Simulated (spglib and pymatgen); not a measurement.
Film: HoSnAu, P6₃mc (No. 186), a = b = 4.5994 Å, c = 7.3906 Å, α = β = 90.00°, γ = 120.00°.

Substrate: CaF2, Fm-3m (No. 225), a = b = c = 5.5160 Å, α = β = γ = 90.00°; face (110).

Problem. Find a small coincidence cell for low-index faces of HoSnAu on CaF2 (110), and its misfit.

Solution. Several could match; the one computed here: lattice matching after Zur and McGill, cells up to 250 Å², about 3 % in length and 1 % in angle, strain as put on the film; geometry alone, chemistry at the interface ignored.

```
film face  film meshes  substrate meshes  area (Å²)  side 1 (Å)  side 2 (Å)  angle (°)  strain 1 (%)  strain 2 (%)
---------  -----------  ----------------  ---------  ----------  ----------  ---------  ------------  ------------
(001)                7                 6      129.1        7.80       17.00       76.7          -2.1          +2.5
(100)                7                11      236.7       11.70       20.27       86.3          -0.8          +0.2
(110)                3                 8      172.1        7.80       22.06       90.0          -2.1          -0.5
(101)             none                 –          –           –           –          –             –             –
```

CaF2: Coordinates from mp-2741 of the Materials Project (computed, not measured).

Structure: Materials Project mp-568814, relaxed with DFT. By spglib and pymatgen, symprec 0.01 Å.
